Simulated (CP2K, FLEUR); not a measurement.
A FLEUR input for a self-consistent single point of NaLiICl (P1, 4 atoms in the cell) (DFT, LDA (Vosko-Wilk-Nusair), all-electron FLAPW (FLEUR), scalar-relativistic valence):

Input of the input generator:

```
NaLiICl FLAPW
&input film=f /
4.0098070000 0.0000000000 0.0000000000
0.0000000000 4.0098070000 0.0000000000
0.0000000000 0.0000000000 6.0910330000
1.8897261246
1.0 1.0 1.0

4
11 0.4933410000 0.4800450000 0.5111940000
3 0.0017610000 0.0184270000 -0.0037110000
53 0.4967820000 0.4794160000 -0.0052050000
17 0.0081160000 0.0221120000 0.4977220000

&comp jspins=1 /
&exco xctyp='vwn' /
&kpt div1=4 div2=4 div3=3 gamma=t /
&end /
```

```xml
<?xml version="1.0" encoding="UTF-8" standalone="no"?>
<fleurInput fleurInputVersion="0.39">
   <comment>
      NaLiICl FLAPW                                                                                       
   </comment>
   <calculationSetup>
      <cutoffs Kmax="4.5" Gmax="13.5" GmaxXC="13.5" numbands="0"/>
      <scfLoop itmax="60" minDistance="0.00001" maxIterBroyd="15" imix="Anderson" alpha="0.05" precondParam="0.0" spinf="2.0"/>
      <coreElectrons ctail="T" frcor="F" kcrel="0" coretail_lmax="0"/>
      <xcFunctional name="vwn" relativisticCorrections="F"/>
      <magnetism jspins="1"/>
      <soc l_soc="F" theta="0.0" phi="0.0" spav="F"/>
      <expertModes spex="0" secvar="F"/>
      <geometryOptimization l_f="T" forcealpha="1.0" forcemix="BFGS" epsdisp="0.00001" epsforce="0.00001"/>
      <ldaU l_linMix="F" mixParam="0.05" spinf="1.0"/>
   </calculationSetup>
   <cell>
      <bzIntegration valenceElectrons="34.0" mode="hist" fermiSmearingEnergy="0.00036749">
         <kPointListSelection listName="default-1"/>
         <!-- k-points included here -->
         <xi:include xmlns:xi="http://www.w3.org/2001/XInclude" href="kpts.xml"> </xi:include>
      </bzIntegration>
      <!-- symmetry operations included here -->
      <xi:include xmlns:xi="http://www.w3.org/2001/XInclude" href="sym.xml"> </xi:include>
      <bulkLattice scale="1.0">
         <bravaisMatrix>
            <row-1>    7.5774370425039521     0.0000000000000000     0.0000000000000000</row-1>
            <row-2>    0.0000000000000000     7.5774370425039521     0.0000000000000000</row-2>
            <row-3>    0.0000000000000000     0.0000000000000000    11.5103841859007119</row-3>
         </bravaisMatrix>
      </bulkLattice>
   </cell>
   <atomSpecies>
      <species name="Sodium (Na)" element="Na" atomicNumber="11">
         <mtSphere radius="2.41" gridPoints="833" logIncrement="0.014"/>
         <atomicCutoffs lmax="10" lnonsphr="8"/>
         <electronConfig flipSpins="F">
            <coreConfig>(1s1/2)</coreConfig>
            <valenceConfig>(2s1/2) (2p1/2) (2p3/2) (3s1/2)</valenceConfig>
            <stateOccupation state="(3s1/2)" spinUp="0.5" spinDown="0.5"/>
         </electronConfig>
         <energyParameters s="3" p="3" d="3" f="4"/>
         <lo type="SCLO" l="0" n="2" eDeriv="0"/>
         <lo type="SCLO" l="1" n="2" eDeriv="0"/>
      </species>
      <species name="Lithium (Li)" element="Li" atomicNumber="3">
         <mtSphere radius="1.76" gridPoints="609" logIncrement="0.016"/>
         <atomicCutoffs lmax="8" lnonsphr="6"/>
         <electronConfig flipSpins="F">
            <coreConfig>(1s1/2)</coreConfig>
            <valenceConfig>(2s1/2)</valenceConfig>
            <stateOccupation state="(2s1/2)" spinUp="0.5" spinDown="0.5"/>
         </electronConfig>
         <energyParameters s="2" p="2" d="3" f="4"/>
      </species>
      <species name="Iodine (I)" element="I" atomicNumber="53">
         <mtSphere radius="2.68" gridPoints="925" logIncrement="0.014"/>
         <atomicCutoffs lmax="10" lnonsphr="8"/>
         <electronConfig flipSpins="F">
            <coreConfig>(1s1/2) (2s1/2) (2p1/2) (2p3/2) (3s1/2) (3p1/2) (3p3/2) (4s1/2) (3d3/2) (3d5/2) (4p1/2) (4p3/2)</coreConfig>
            <valenceConfig>(5s1/2) (4d3/2) (4d5/2) (5p1/2) (5p3/2)</valenceConfig>
            <stateOccupation state="(5p1/2)" spinUp="0.8333333333333" spinDown="0.8333333333333"/>
            <stateOccupation state="(5p3/2)" spinUp="1.6666666666667" spinDown="1.6666666666667"/>
         </electronConfig>
         <energyParameters s="5" p="5" d="5" f="4"/>
         <lo type="SCLO" l="2" n="4" eDeriv="0"/>
      </species>
      <species name="Chlorine (Cl)" element="Cl" atomicNumber="17">
         <mtSphere radius="2.41" gridPoints="833" logIncrement="0.014"/>
         <atomicCutoffs lmax="10" lnonsphr="8"/>
         <electronConfig flipSpins="F">
            <coreConfig>(1s1/2) (2s1/2) (2p1/2) (2p3/2)</coreConfig>
            <valenceConfig>(3s1/2) (3p1/2) (3p3/2)</valenceConfig>
            <stateOccupation state="(3p1/2)" spinUp="0.8333333333333" spinDown="0.8333333333333"/>
            <stateOccupation state="(3p3/2)" spinUp="1.6666666666667" spinDown="1.6666666666667"/>
         </electronConfig>
         <energyParameters s="3" p="3" d="3" f="4"/>
      </species>
   </atomSpecies>
   <atomGroups>
      <atomGroup species="Sodium (Na)">
         <relPos label="                   1">.4933410000 .4800450000 -.4888060000</relPos>
         <force calculate="T" relaxXYZ="TTT"/>
      </atomGroup>
      <atomGroup species="Lithium (Li)">
         <relPos label="                   2">.0017610000 .0184270000 -.0037110000</relPos>
         <force calculate="T" relaxXYZ="TTT"/>
      </atomGroup>
      <atomGroup species="Iodine (I)">
         <relPos label="                   3">.4967820000 .4794160000 -.0052050000</relPos>
         <force calculate="T" relaxXYZ="TTT"/>
      </atomGroup>
      <atomGroup species="Chlorine (Cl)">
         <relPos label="                   4">.0081160000 .0221120000 .4977220000</relPos>
         <force calculate="T" relaxXYZ="TTT"/>
      </atomGroup>
   </atomGroups>
   <output dos="F" band="F" slice="F">
      <checks vchk="F" cdinf="F"/>
      <bandDOS minEnergy="-.5*Htr" maxEnergy="0.5*Htr" sigma="0.015" storeEVData="T"/>
      <vacuumDOS vacdos="F" integ="F" star="F" nstars="0" locx1="0.0" locy1="0.0" locx2="0.0" locy2="0.0" nstm="0" tworkf="0.0"/>
      <unfoldingBand unfoldBand="F" supercellX="1" supercellY="1" supercellZ="1"/>
      <plotting iplot="0" polar="F">
         <plot TwoD="T" vec1="  1.0  0.0  0.0" vec2="  0.0  1.0  0.0" vec3="  0.0  0.0  1.0" zero="  0.0  0.0  0.0" file="plot"/>
      </plotting>
      <chargeDensitySlicing numkpt="0" minEigenval="0.0" maxEigenval="0.0" nnne="0" pallst="F"/>
      <specialOutput eonly="F"/>
      <magneticCircularDichroism mcd="F" energyLo="-10.0" energyUp="0.0"/>
   </output>
  <!-- We include the file relax.xml here to enable relaxations (see documentation) -->
  <xi:include xmlns:xi="http://www.w3.org/2001/XInclude" href="relax.xml"> <xi:fallback/> </xi:include>
</fleurInput>
```

Translate this input to CP2K.

This is the input that was run; spellings and numerical settings could be chosen otherwise.

```
&GLOBAL
  PROJECT scf
  RUN_TYPE ENERGY_FORCE
  PRINT_LEVEL MEDIUM
&END GLOBAL
&FORCE_EVAL
  METHOD Quickstep
  STRESS_TENSOR ANALYTICAL
  &DFT
    BASIS_SET_FILE_NAME BASIS_MOLOPT
    POTENTIAL_FILE_NAME GTH_POTENTIALS
    &QS
      METHOD GPW
      EPS_DEFAULT 1E-10
    &END QS
    &MGRID
      CUTOFF 950
      REL_CUTOFF 60
      NGRIDS 5
    &END MGRID
    &SCF
      SCF_GUESS ATOMIC
      EPS_SCF 1E-6
      MAX_SCF 100
      ADDED_MOS 5
      &DIAGONALIZATION
        ALGORITHM STANDARD
      &END DIAGONALIZATION
      &MIXING
        METHOD BROYDEN_MIXING
        ALPHA 0.3
        NBUFFER 12
        BETA 1.5
      &END MIXING
      &SMEAR ON
        METHOD FERMI_DIRAC
        ELECTRONIC_TEMPERATURE [K] 116.05
      &END SMEAR
    &END SCF
    &KPOINTS
      SCHEME MONKHORST-PACK 4 4 3
      GAMMA_CENTERED T
    &END KPOINTS
    &XC
      &XC_FUNCTIONAL PADE
      &END XC_FUNCTIONAL
    &END XC
    &PRINT
      &MO
        EIGENVALUES T
        OCCUPATION_NUMBERS T
        NDIGITS 8
        FILENAME mo
        &EACH
          QS_SCF 0
        &END EACH
        ADD_LAST NUMERIC
      &END MO
      &MULLIKEN ON
      &END MULLIKEN
    &END PRINT
  &END DFT
  &SUBSYS
    &CELL
      A 4.00980700 0.00000000 0.00000000
      B 0.00000000 4.00980700 0.00000000
      C 0.00000000 0.00000000 6.09103300
      PERIODIC XYZ
    &END CELL
    &COORD
      SCALED
      Na       0.49334100     0.48004500     0.51119400
      Li       0.00176100     0.01842700    -0.00371100
      I        0.49678200     0.47941600    -0.00520500
      Cl       0.00811600     0.02211200     0.49772200
    &END COORD
    &KIND Na
      BASIS_SET DZVP-MOLOPT-SR-GTH-q9
      POTENTIAL GTH-PADE-q9
    &END KIND
    &KIND Li
      BASIS_SET DZVP-MOLOPT-SR-GTH-q3
      POTENTIAL GTH-PADE-q3
    &END KIND
    &KIND I
      BASIS_SET DZVP-MOLOPT-SR-GTH-q7
      POTENTIAL GTH-PADE-q7
    &END KIND
    &KIND Cl
      BASIS_SET DZVP-MOLOPT-SR-GTH-q7
      POTENTIAL GTH-PADE-q7
    &END KIND
  &END SUBSYS
  &PRINT
    &FORCES ON
    &END FORCES
    &STRESS_TENSOR ON
    &END STRESS_TENSOR
  &END PRINT
&END FORCE_EVAL
```

Basis settings and potentials, where a program has them, do not carry over. This input uses DFT LDA (Pade form), GPW, DZVP-MOLOPT-SR-GTH basis, GTH-PADE potentials (GTH_POTENTIALS). LDA parametrisations can differ slightly between programs.

The starting cell comes from a database of computed structures (which also holds hypothetical and non-ambient phases and stackings), without a prior relaxation at this level. Its atoms were displaced at random from the sites of space group no. 123. For this run, on top of that: lattice scaled by 0.98.
